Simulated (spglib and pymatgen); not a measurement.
Space group Cmc2₁ (No. 36); a = 8.967 Å, b = 11.257 Å, c = 5.499 Å, α = β = γ = 90.00°

| atom | site | symmetry | x | y | z |
|---|---|---|---|---|---|
| Gd | 8b | 1 | 0.3075 | 0.1057 | 0.4589 |
| Gd | 4a | m.. | 0.0000 | 0.1033 | 0.0038 |
| Fe | 4a | m.. | 0.0000 | 0.3085 | 0.4273 |
| O | 8b | 1 | 0.1604 | 0.0150 | 0.7306 |
| O | 8b | 1 | 0.1570 | 0.2378 | 0.2508 |
| O | 4a | m.. | 0.0000 | 0.4607 | 0.2792 |
| O | 4a | m.. | 0.5000 | 0.2163 | 0.2652 |

Decompose the zone-centre vibrations into irreducible representations and say which are IR or Raman active.

Point group mm2, 20 atoms in the primitive cell, 60 modes. Γ = 17A1 + 13A2 + 13B1 + 17B2. Acoustic: A1 + B1 + B2. IR active: 16A1 + 12B1 + 16B2. Raman active: 16A1 + 13A2 + 12B1 + 16B2. Silent: none. (Labels as in phonopy's character tables, standard setting.)…

Coordinates from mp-1189831 of the Materials Project (computed, not measured). (spglib and pymatgen; tolerance 0.01 Å.)
